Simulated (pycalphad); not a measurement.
Source of the numbers: pycalphad with the COST 507 light-alloy database (1999); pressure 1 atm. The data set is of 1999 and partly superseded. Not assessed as a whole: an extrapolation from subsystems, which can miss ternary compounds. Kinetics are ignored, which matters at the lower temperatures.

Question: How does the equilibrium phase assembly of Al-10.86Zn-3.25Cu (at.%) change on cooling from 1100 K to 360 K?

Answer: 
```json
[
 {"T (K)": "874.1", "phases above": "liquid", "phases below": "fcc + liquid"},
 {"T (K)": "817.8", "phases above": "fcc + liquid", "phases below": "bcc + fcc + liquid"},
 {"T (K)": "816.9", "phases above": "bcc + fcc + liquid", "phases below": "bcc + fcc"},
 {"T (K)": "560.5", "phases above": "bcc + fcc", "phases below": "ALCU_THETA + bcc + fcc"},
 {"T (K)": "441 ± 1", "phases above": "ALCU_THETA + bcc + fcc", "phases below": "ALCU_THETA + fcc + hcp (Zn)"}
]
```
Changes were sought between steps of 20 K, so a narrower field can be missed.

Database names, with the compositions (at.%) that they take in these runs: ALCU_THETA: Al 67 Cu 33.
